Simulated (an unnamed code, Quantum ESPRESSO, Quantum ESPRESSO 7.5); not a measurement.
## 1T-SbTeBr, 1 layer: biaxial strain by an ASE script

Aim: band edges, gap and stiffness of 1T-SbTeBr, 1 layer under biaxial strain.

Main program and level: Quantum ESPRESSO 7.5; plane-wave DFT, PBE, GBRV ultrasoft pseudopotentials (geometry by the unnamed code with PAW datasets; geometry under PBE).

Report form: the programs' logs are mostly left out.

## 1. The starting structure

The cell holds 3 atoms: 1 Br, 1 Sb and 1 Te. Cell: a = 4.197 Å, b = 4.197 Å, c = 18.012 Å, α = 90.0°, β = 90.0°, γ = 120.0°. It derives from SbTeBr. Vacuum lies along c.

Structure file:

```cif
data_structure
_symmetry_space_group_name_H-M 'P 1'
_symmetry_Int_Tables_number 1
_cell_length_a 4.1965
_cell_length_b 4.1965
_cell_length_c 18.0120
_cell_angle_alpha 90.000
_cell_angle_beta 90.000
_cell_angle_gamma 120.000
_cell_volume 274.71
loop_
_atom_site_label
_atom_site_type_symbol
_atom_site_fract_x
_atom_site_fract_y
_atom_site_fract_z
_atom_site_occupancy
Br1 Br 0.66667 0.33333 0.41639 1
Sb2 Sb 0.00000 0.00000 0.49471 1
Te3 Te 0.33333 0.66667 0.58361 1
```

This sheet is a model structure: its symmetry is held, and its stability is not tested here.

## 2. Geometry from the unnamed code

A relaxation in the unnamed code fixes the structure of this slab for the runs on it.

Contents of input.yaml:

```yaml
crystal:
  lattice:
    - [4.1965, 0.0, 0.0]
    - [-2.09825, 3.634275607, 0.0]
    - [0.0, 0.0, 18.0120004021]
  atoms:
    - { symbol: Br, position: [0.6666666667, 0.3333333333, 0.4163890647] }
    - { symbol: Sb, position: [0.0, 0.0, 0.4947130139] }
    - { symbol: Te, position: [0.3333333333, 0.6666666667, 0.5836109353] }
kpoints:
  mp_grid: { grid: [6, 6, 1] }
hamiltonian:
  xc: pbe
scf:
  occupations: { method: fermi_dirac, width: 0.05 }
  convergence: { dr2_threshold: 1.0e-08 }
efield:
  axis: 3
  dipole_correction: true
  ramp_position: 0.97
  ramp_width: 0.04
relax:
  f_tol: 0.01
  cell: { fix: [c, alpha, beta] }
output:
  write_potential: true
  write_density: true
  volumetric_format: npy
```

Run with:

```console
dft run input.yaml --threads 4 --pin off --max-ram 8192MiB --backend cpu --events-out ev --progress --plain --runs-dir out
```

Wall time 5.5 s (4 threads of Arm Neoverse V2, shared host); peak memory 0.63 GiB.

The steps of the relaxation:

| step | energy less that of the first step (eV) | largest force component (eV/Å) | pressure (GPa) | volume (Å³) |
| --- | --- | --- | --- | --- |
| 1 | 0.0000 | 1.8334 | 2.59 | 274.71 |
| 2 | -0.4032 | 0.5520 | 0.59 | 280.00 |
| 3 | -0.4419 | 0.0886 | 0.09 | 280.65 |
| 4 | -0.4429 | 0.0048 | 0.01 | 280.86 |
| 5* | -0.4432 | 0.0047 | 0.01 | 280.86 |

Relaxation steps marked * repeat the geometry before them on a plane-wave basis chosen anew for their cell, so energy and pressure can jump there.

Forces are held to the 6 operations that the run works with; a distortion that breaks them can't arise in this run.

```csv
cell as run,before,after,change
a (Å),4.197,4.243,+1.1 %
b (Å),4.197,4.243,+1.1 %
```

The atoms that moved most (Å, along periodic axes as changes of fractional coordinates times the final cell, across vacuum about the mean position):

```csv
atom,dx,dy,dz,length
Br1,0.000,0.000,-0.291,0.291
Te3,0.000,0.000,0.205,0.205
Sb2,0.000,0.000,0.086,0.086
```

The relaxed structure:

```xyz
3
Lattice="4.2433 0.0000 0.0000 -2.1216 3.6748 0.0000 0.0000 0.0000 18.0120" Properties=species:S:1:pos:R:3
Br    2.1216    1.2249    7.2093
Sb    0.0000    0.0000    8.9966
Te    0.0000    2.4499   10.7168
```

Read from the output:

| Property | Result |
| --- | --- |
| free energy | -16248.7270 eV |
| Fermi energy | -0.9489 eV |
| gap by band count | 1.357 eV |
| symmetry operations | 6 |
| dipole along the normal | 0.08017 e·Å |
| vacuum level at the upper face over a Fermi level inside the gap | 4.695 eV |
| vacuum level at the lower face over a Fermi level inside the gap | 5.625 eV |

## 3. The script

Under ESM bc1 levels count from the vacuum, or from the mean of the two vacuum levels where the sheet has a dipole, so band edges at unlike strains can be compared.

Level of this step: plane-wave DFT, PBE, GBRV ultrasoft pseudopotentials (Quantum ESPRESSO 7.5).

Contents of run.py:

```python
import json
import numpy as np
from ase import Atoms
from ase.calculators.espresso import Espresso, EspressoProfile

profile = EspressoProfile(command='mpirun -n 4 pw.x -nk 4', pseudo_dir='../pseudo')
pseudopotentials = {'Br': 'br_pbe_v1.4.uspp.F.UPF', 'Sb': 'sb_pbe_v1.4.uspp.F.UPF', 'Te': 'te_pbe_v1.uspp.F.UPF'}
system = {'ecutwfc': 40, 'ecutrho': 200, 'occupations': 'smearing', 'smearing': 'fd', 'degauss': 0.002}


def calculator(name, kpts, **extra):
    data = dict(control=dict(tprnfor=True, verbosity='high', disk_io='none'),
                system=system | extra,
                electrons=dict(conv_thr=1e-09, mixing_beta=0.4, mixing_mode='plain',
                               electron_maxstep=100))
    return Espresso(profile=profile, directory=name, pseudopotentials=pseudopotentials, kpts=kpts, input_data=data)


def centre(atoms):
    z = atoms.positions[:, 2]
    atoms.positions[:, 2] -= (z.max() + z.min()) / 2  # ESM wants the slab about z = 0
    return atoms

sheet = Atoms(
    ['Br', 'Sb', 'Te'],
    scaled_positions=[
        [0.6666666667, 0.3333333333, 0.4002492608],
        [0.0000000000, 0.0000000000, 0.4994798828],
        [0.3333333333, 0.6666666667, 0.5949838703]],
    cell=[
        [4.243283180688, 0.000000000000, 0.000000000000],
        [-2.121641590344, 3.674791029927, 0.000000000000],
        [0.000000000000, 0.000000000000, 18.012000402100]],
    pbc=True)

rows = []
for strain in [-0.03, -0.015, 0.0, 0.015, 0.03]:
    atoms = sheet.copy()
    atoms.set_cell(sheet.cell.array * [[1 + strain], [1 + strain], [1]], scale_atoms=True)
    atoms = centre(atoms)
    atoms.calc = calculator(f's{strain:+.3f}', (12, 12, 1), assume_isolated='esm', esm_bc='bc1', nbnd=18)
    energy = atoms.get_potential_energy()
    levels = np.array([atoms.calc.get_eigenvalues(kpt=i) for i in range(len(atoms.calc.get_ibz_k_points()))])
    top, bottom = levels[:, 13].max(), levels[:, 14].min()
    direct = (levels[:, 14] - levels[:, 13]).min()
    rows.append([strain, energy, top, bottom, direct])
    print(f'strain {strain:+.3f}: E = {energy:.5f} eV, valence top {top:.3f}, conduction bottom {bottom:.3f}, '
          f'gap {bottom - top:.3f}, least direct gap {direct:.3f} eV')

x, energy, top, bottom, direct = np.array(rows).T
area = np.linalg.norm(np.cross(*sheet.cell[:2]))
stiffness = np.polyfit(x, energy, 2)[0] / area * 16.0218  # C11 + C12, heights clamped
print(f'valence and conduction edges move by {np.polyfit(x, top, 1)[0]:.2f} and {np.polyfit(x, bottom, 1)[0]:.2f} eV per unit biaxial strain')
print(f'C11 + C12 with clamped heights: {stiffness:.1f} N/m')
json.dump(dict(rows=rows, stiffness=stiffness), open('result.json', 'w'))
```

Run with:

```console
OMP_NUM_THREADS=1 python run.py
```

Read from the output:

```
biaxial stiffness : 61.48 N/m
```

The band edge from the vacuum level by biaxial strain:

| biaxial strain (%) | valence top (eV) | conduction bottom (eV) |
| --- | --- | --- |
| -3.00 | -5.65 | -4.19 |
| -1.50 | -5.77 | -4.37 |
| 0.00 | -5.89 | -4.54 |
| 1.50 | -5.99 | -4.69 |
| 3.00 | -6.08 | -4.83 |

The gap by biaxial strain:

| biaxial strain (%) | on the mesh (eV) | least direct (eV) |
| --- | --- | --- |
| -3.00 | 1.46 | 1.87 |
| -1.50 | 1.40 | 1.84 |
| 0.00 | 1.35 | 1.76 |
| 1.50 | 1.30 | 1.68 |
| 3.00 | 1.25 | 1.60 |

The energy over the lowest by biaxial strain:

| biaxial strain (%) | energy over the lowest (meV) |
| --- | --- |
| -3.00 | 58.3 |
| -1.50 | 14.1 |
| 0.00 | 0 |
| 1.50 | 12.7 |
| 3.00 | 49.4 |

## 4. The script: PBEsol, GBRV ultrasoft

Level of this step: plane-wave DFT, PBEsol, GBRV ultrasoft pseudopotentials (Quantum ESPRESSO 7.5).

run.py is the input of step 3 with these lines changed:

```diff
@@ -6,3 +6,3 @@
 profile = EspressoProfile(command='mpirun -n 4 pw.x -nk 4', pseudo_dir='../pseudo')
-pseudopotentials = {'Br': 'br_pbe_v1.4.uspp.F.UPF', 'Sb': 'sb_pbe_v1.4.uspp.F.UPF', 'Te': 'te_pbe_v1.uspp.F.UPF'}
+pseudopotentials = {'Br': 'br_pbesol_v1.4.uspp.F.UPF', 'Sb': 'sb_pbesol_v1.4.uspp.F.UPF', 'Te': 'te_pbesol_v1.uspp.F.UPF'}
 system = {'ecutwfc': 40, 'ecutrho': 200, 'occupations': 'smearing', 'smearing': 'fd', 'degauss': 0.002}
```

Run with:

```console
OMP_NUM_THREADS=1 python run.py
```

Read from the output:

| Item | Value |
| --- | --- |
| biaxial stiffness | 57.68 N/m |

The band edge from the vacuum level by biaxial strain:

| biaxial strain (%) | valence top (eV) | conduction bottom (eV) |
| --- | --- | --- |
| -3.00 | -5.70 | -4.30 |
| -1.50 | -5.82 | -4.47 |
| 0.00 | -5.93 | -4.63 |
| 1.50 | -6.03 | -4.78 |
| 3.00 | -6.12 | -4.92 |

Table of gap by biaxial strain:

```csv
biaxial strain (%),on the mesh (eV),least direct (eV)
-3.00,1.40,1.84
-1.50,1.34,1.79
0.00,1.29,1.71
1.50,1.25,1.63
3.00,1.20,1.55
```

Energy over the lowest against biaxial strain:

```csv
biaxial strain (%),energy over the lowest (meV)
-3.00,3.23
-1.50,0
0.00,25.1
1.50,75.3
3.00,148
```

## 5. The script, with ecutwfc = 10

One more run, with a changed input.

Level of this step: plane-wave DFT, PBE, GBRV ultrasoft pseudopotentials (Quantum ESPRESSO 7.5).

run.py is the input of step 3 with these lines changed:

```diff
@@ -7,3 +7,3 @@
 pseudopotentials = {'Br': 'br_pbe_v1.4.uspp.F.UPF', 'Sb': 'sb_pbe_v1.4.uspp.F.UPF', 'Te': 'te_pbe_v1.uspp.F.UPF'}
-system = {'ecutwfc': 40, 'ecutrho': 200, 'occupations': 'smearing', 'smearing': 'fd', 'degauss': 0.002}
+system = {'ecutwfc': 10, 'ecutrho': 200, 'occupations': 'smearing', 'smearing': 'fd', 'degauss': 0.002}
 
@@ -14,3 +14,3 @@
                 electrons=dict(conv_thr=1e-09, mixing_beta=0.4, mixing_mode='plain',
-                               electron_maxstep=100))
+                               electron_maxstep=60))
     return Espresso(profile=profile, directory=name, pseudopotentials=pseudopotentials, kpts=kpts, input_data=data)
@@ -36,3 +36,3 @@
 rows = []
-for strain in [-0.03, -0.015, 0.0, 0.015, 0.03]:
+for strain in [-0.03, -0.015, 0.0]:
     atoms = sheet.copy()
```

Run with:

```console
OMP_NUM_THREADS=1 python run.py
```

The run finished, but its numbers are not taken as the system's. The fault: a cutoff far too low.

Beside the run it was changed from:

```csv
quantity,this run,unchanged run,difference
biaxial stiffness (N/m),1265,61.48,1204
SCF iterations,66,87,
```

The changed run covers the first three points of the series alone, which enters its fits.

The physical values in this table move by up to 2e+03 %.

## 6. By hand

Under equal strain ε in the plane, E = A (C11 + C12) ε². From the points at ±1.5 %: d²E/dε² = (14.13 + 12.72 − 2 × 0.00) meV / 0.015² = 119 eV, and 119/(2 × 15.593 Å²) × 16.02 = 61 N/m.

## 7. Summary of results

```
C11 + C12, heights clamped, PBE, GBRV ultrasoft                                            : 61 N/m
gap on the mesh at zero strain, PBE, GBRV ultrasoft                                        : 1.35 eV
valence top below the mean of the two vacuum levels at zero strain, PBE, GBRV ultrasoft    : 5.89 eV
shift of the valence top per unit biaxial strain, PBE, GBRV ultrasoft                      : -7.2 eV
shift of the conduction bottom per unit biaxial strain, PBE, GBRV ultrasoft                : -10.6 eV
C11 + C12, heights clamped, PBEsol, GBRV ultrasoft                                         : 58 N/m
gap on the mesh at zero strain, PBEsol, GBRV ultrasoft                                     : 1.29 eV
valence top below the mean of the two vacuum levels at zero strain, PBEsol, GBRV ultrasoft : 5.93 eV
shift of the valence top per unit biaxial strain, PBEsol, GBRV ultrasoft                   : -7.1 eV
shift of the conduction bottom per unit biaxial strain, PBEsol, GBRV ultrasoft             : -10.3 eV
```

The sheet's biaxial stiffness comes to 61 N/m and its gap at zero strain to 1.35 eV (PBE, GBRV ultrasoft). From −3 % to +3 % the gap on the mesh goes from 1.46 to 1.25 eV; it is indirect at every strain. Heights are clamped under strain, which makes a sheet with several atomic planes too stiff. Zero strain is the PBE cell; under PBEsol the energy is lowest near -2.2 %, so its stiffness is taken away from its own minimum. Semilocal gaps are too small. The sheet carries a dipole, so the two faces have unlike vacuum levels and the zero lies between them. Spin-orbit coupling is left out; depending on the atoms that carry the levels of interest, it can split and shift them by tens to hundreds of meV.

[Logs are printed without paths, hosts, clocks, repeated set-up lines and the standing remarks that a program may print on its own settings, such as how far it seeks lower states.]

[Hosts, paths, dates, database ids (printed as entryN), source tags and the programs' standing remarks are cut or masked in the printed files.]

[Maps of the electrostatic potential energy from the unnamed code leave out the sawtooth potential of an applied field or a dipole correction, so their vacuum need not be flat; planar profiles and work functions include it.]
